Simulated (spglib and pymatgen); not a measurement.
## Ca4Mg3H14 in P-62m

```cif
data_H14Ca4Mg3
_chemical_formula_sum 'Ca4 Mg3 H14'
_space_group_name_H-M_alt 'P-62m'
_space_group_IT_number 189
_space_group_name_Hall 'P -6 -2'
_cell_length_a 6.23951
_cell_length_b 6.23951
_cell_length_c 6.86027
_cell_angle_alpha 90.000
_cell_angle_beta 90.000
_cell_angle_gamma 120.000
loop_
_atom_site_label
_atom_site_type_symbol
_atom_site_symmetry_multiplicity
_atom_site_Wyckoff_symbol
_atom_site_fract_x
_atom_site_fract_y
_atom_site_fract_z
_atom_site_occupancy
Ca1 Ca 2 e 0.00000 0.00000 0.26495 1
Ca2 Ca 2 d 0.33333 0.66667 0.50000 1
Mg1 Mg 3 f 0.00000 0.55367 0.00000 1
H1 H 6 i 0.38872 0.38872 0.27634 1
H2 H 3 g 0.73724 0.73724 0.50000 1
H3 H 3 f 0.00000 0.22934 0.00000 1
H4 H 2 c 0.33333 0.66667 0.00000 1
```

**Question.** How many optical modes are there at Γ, of which symmetry, and which show in IR and Raman spectra?

**Answer.** Point group -6m2, 21 atoms in the primitive cell, 63 modes. Γ = 6A1' + 4A2' + 14E' + 3A1'' + 8A2'' + 7E''. Acoustic: E' + A2''. IR active: 13E' + 7A2''. Raman active: 6A1' + 13E' + 7E''. Silent: 4A2' + 3A1''. (Labels as in phonopy's character tables, standard setting.)

Structure: Materials Project mp-643070, relaxed with DFT. Worked out with spglib and pymatgen to 0.01 Å.
